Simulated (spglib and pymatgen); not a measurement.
Cr3NiP4: monoclinic, a = 5.3177 Å, b = 3.0924 Å, c = 5.9901 Å, α = 90.00°, β = 90.15°, γ = 90.00°.

**Question.** Compute d for (-1 0 2) and (-1 3 -1) and their interplanar angle.

**Answer.** d(-1 0 2) = 2.612 Å, d(-1 3 -1) = 0.998 Å, angle between normals 93.1°; both lie in the zone [-2 -1 -1].

**Question.** Compute d for (3 2 -1) and (210) and their interplanar angle.

**Answer.** d(3 2 -1) = 1.144 Å, d(210) = 2.016 Å, angle between normals 13.7°; both lie in the zone [1 -2 -1].

**Question.** Compute d for (-1 3 2) and (1 2 -2) and their interplanar angle.

**Answer.** d(-1 3 2) = 0.959 Å, d(1 2 -2) = 1.331 Å, angle between normals 52.2°; both lie in the zone [-2 0 -1].

The structure is the DFT-relaxed one (GGA, GGA+U or r2SCAN) of Materials Project entry mp-1226323. Analysis: spglib and pymatgen, 0.01 Å.
